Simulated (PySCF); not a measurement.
Gas-phase reaction: 2 AlCl₃.H₂O + 2 AlO + Cl₂ ⇌ 4 AlCl₂OH

Method: PySCF energies (xtb for GFN2) plus ideal-gas RRHO corrections (1 bar). † marks an energy on the PBE0/def2-TZVP geometry and frequencies; other levels use their own. Open shells (unrestricted): AlO (multiplicity 2); the rest are closed-shell singlets. GFN2 has no spin-polarisation term. Adducts (AlCl₃.H₂O) have no counterpoise correction, and HF, PBE, BLYP, B3LYP and PBE0 lack dispersion. AlCl₃.H₂O, AlCl₂OH: computed as isolated molecules; such fragments, hydroxides, amides, oligomers or adducts are transient or little studied in the gas. The harmonic model lacks anharmonicity and excited electronic states, which grow with temperature; levels with a mode under 35 cm⁻¹ are left out. Soft modes under 120 cm⁻¹ make the harmonic entropy rough for AlCl₃.H₂O. Warning, point group unlike the PBE0 one: AlCl₂OH (GFN2-xTB).

ΔH° and ΔS° at 298 K: BLYP/def2-TZVP† -1061 kJ, -121 J/K; GFN2-xTB -1201 kJ, -163 J/K; PBE0/def2-SVP† -1137 kJ, -121 J/K; r2SCAN/def2-TZVP† -1150 kJ, -121 J/K; ωB97M-V/def2-TZVP† -1166 kJ, -121 J/K; ωB97X-V/def2-TZVP† -1188 kJ, -121 J/K.

### Question
With the heat capacities included, give log10 K (1 bar) at 800, 1200, 1400, 1600, 1800 K from BLYP/def2-TZVP†, GFN2-xTB, PBE0/def2-SVP†, r2SCAN/def2-TZVP†, ωB97M-V/def2-TZVP†, ωB97X-V/def2-TZVP†.

### Answer
```
T (K)  BLYP/def2-TZVP†  GFN2-xTB  PBE0/def2-SVP†  r2SCAN/def2-TZVP†  ωB97M-V/def2-TZVP†  ωB97X-V/def2-TZVP†
-----  ---------------  --------  --------------  -----------------  ------------------  ------------------
800               63.0      69.9            68.0               68.8                69.9                71.3
1200              40.0      43.9            43.3               43.9                44.6                45.6
1400              33.5      36.4            36.3               36.8                37.4                38.2
1600              28.6      30.8            31.0               31.4                32.0                32.7
1800              24.7      26.5            26.9               27.3                27.8                28.4
```
